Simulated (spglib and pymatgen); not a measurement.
Space group Fm-3m (No. 225); a = b = c = 17.374 Å, α = β = γ = 90.00°

| atom | site | symmetry | x | y | z |
|---|---|---|---|---|---|
| Sr | 48h | m.m2 | 0.0000 | 0.1691 | 0.1691 |
| Sr | 32f | .3m | 0.3668 | 0.3668 | 0.3668 |
| Sr | 4a | m-3m | 0.0000 | 0.0000 | 0.0000 |
| Sr | 4b | m-3m | 0.5000 | 0.5000 | 0.5000 |
| In | 24e | 4m.m | 0.0000 | 0.0000 | 0.2809 |
| Ga | 32f | .3m | 0.1946 | 0.1946 | 0.1946 |

Question: How many optical modes are there at Γ, of which symmetry, and which show in IR and Raman spectra?

Answer: Point group m-3m, 36 atoms in the primitive cell, 108 modes. Γ = 4A1g + A2g + 5Eg + 5T1g + 7T2g + 3A2u + 3Eu + 11T1u + 5T2u. Acoustic: T1u. IR active: 10T1u. Raman active: 4A1g + 5Eg + 7T2g. Silent: A2g + 5T1g + 3A2u + 3Eu + 5T2u. (Labels as in phonopy's character tables, standard setting.)

Coordinates from mp-642418 of the Materials Project (computed, not measured). By spglib and pymatgen, symprec 0.01 Å.
